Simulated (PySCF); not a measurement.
From computed data to an observable: dipole moment from atomic charges

Zn(Br)(GeH3) (BrGeH3Zn), SMILES [GeH3][Zn][Br]. Atoms are numbered in the order given.

```xyz
6

Zn     0.0000     0.0000    -0.0590
Br     0.0000     0.0000    -2.3061
Ge     0.0000     0.0000     2.3087
H      1.2413     0.7167     2.8682
H     -1.2413     0.7167     2.8682
H      0.0000    -1.4333     2.8682
```

Geometry optimised at ωB97X-D3(BJ)/def2-SVP. The structure was generated by enumeration; whether it is a known compound was not checked.

Charges (e) from PBE/def2-TZVPD (PySCF):

| atom | IAO | ESP fit |
|---|---|---|
| Zn1 | 1.093 | 0.420 |
| Br2 | -0.695 | -0.303 |
| Ge3 | -0.258 | -0.119 |
| H4 | -0.046 | 0.001 |
| H5 | -0.046 | 0.001 |
| H6 | -0.046 | 0.000 |

The dipole moment of the full density is 1.84 D.

Q: What dipole moment does each set of point charges give, and which comes closer to that of the density?

A: 
μ = Σ q r, and 1 e Å = 4.8032 D.
IAO: Σ q r = (0.000, 0.000, 0.547) e Å, |μ| = 2.63 D.
ESP fit: Σ q r = (0.000, 0.001, 0.405) e Å, |μ| = 1.95 D.
ESP fit comes closer in size. Point charges leave out the atoms' own dipoles (lone pairs, polarised bonds); fits to the potential absorb them, partitions of the density don't.
